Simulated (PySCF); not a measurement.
Gas-phase reaction: 2 (CH3)3SiH + SiH4 + 3 Si → 6 CH3SiH

Energies from PySCF, thermal terms from the rigid-rotor harmonic-oscillator model, ideal gas at 1 bar. † marks an energy on the PBE0/def2-TZVP geometry and frequencies; other levels use their own. MP2 and CCSD(T) freeze the core. 6-31G* has spherical d functions here. Open shells (unrestricted): Si (multiplicity 3, electronic degeneracy 9); the rest are closed-shell singlets. Spin-orbit splitting is ignored; it lowers the true energy and changes the entropy of Si. B3LYP is the form with VWN-RPA correlation. CH3SiH: computed as isolated molecules; such fragments, hydroxides, amides, oligomers or adducts are transient or little studied in the gas. MP2 isn't extrapolated to the basis-set limit; its ΔH°(298 K) is 277.9 kJ in def2-SVP and 244.0 kJ in def2-TZVPP. CCSD(T) isn't extrapolated to the basis-set limit. The harmonic model lacks anharmonicity and excited electronic states, which grow with temperature; levels with a mode under 35 cm⁻¹ are left out. Internal rotation in (CH3)3SiH, CH3SiH is treated as a harmonic vibration of one conformer, which makes the entropy rough.

```json
[
 {"level": "B3LYP/6-31G*", "ΔE electronic, kJ": "204", "ΔH°(298 K), kJ": "160", "ΔS°(298 K), J/K": "182", "ΔG°(1600 K), kJ": "-113"},
 {"level": "CCSD(T)/def2-SVP†", "ΔE electronic, kJ": "261", "ΔH°(298 K), kJ": "217", "ΔS°(298 K), J/K": "194", "ΔG°(1600 K), kJ": "-75"},
 {"level": "HF/6-31G*", "ΔE electronic, kJ": "458", "ΔH°(298 K), kJ": "415", "ΔS°(298 K), J/K": "178", "ΔG°(1600 K), kJ": "149"},
 {"level": "HF/def2-TZVP†", "ΔE electronic, kJ": "455", "ΔH°(298 K), kJ": "411", "ΔS°(298 K), J/K": "194", "ΔG°(1600 K), kJ": "119"},
 {"level": "MP2/def2-SVP†", "ΔE electronic, kJ": "322", "ΔH°(298 K), kJ": "278", "ΔS°(298 K), J/K": "194", "ΔG°(1600 K), kJ": "-14"},
 {"level": "PBE/def2-SVP", "ΔE electronic, kJ": "189", "ΔH°(298 K), kJ": "144", "ΔS°(298 K), J/K": "203", "ΔG°(1600 K), kJ": "-163"},
 {"level": "PBE0/def2-SVP†", "ΔE electronic, kJ": "245", "ΔH°(298 K), kJ": "201", "ΔS°(298 K), J/K": "194", "ΔG°(1600 K), kJ": "-91"},
 {"level": "LDA/def2-TZVP†", "ΔE electronic, kJ": "146", "ΔH°(298 K), kJ": "102", "ΔS°(298 K), J/K": "194", "ΔG°(1600 K), kJ": "-190"},
 {"level": "ωB97X-V/def2-TZVP†", "ΔE electronic, kJ": "212", "ΔH°(298 K), kJ": "168", "ΔS°(298 K), J/K": "194", "ΔG°(1600 K), kJ": "-124"}
]
```
ΔH° is lowest at LDA/def2-TZVP† and highest at HF/6-31G*. No reference value is set beside these.
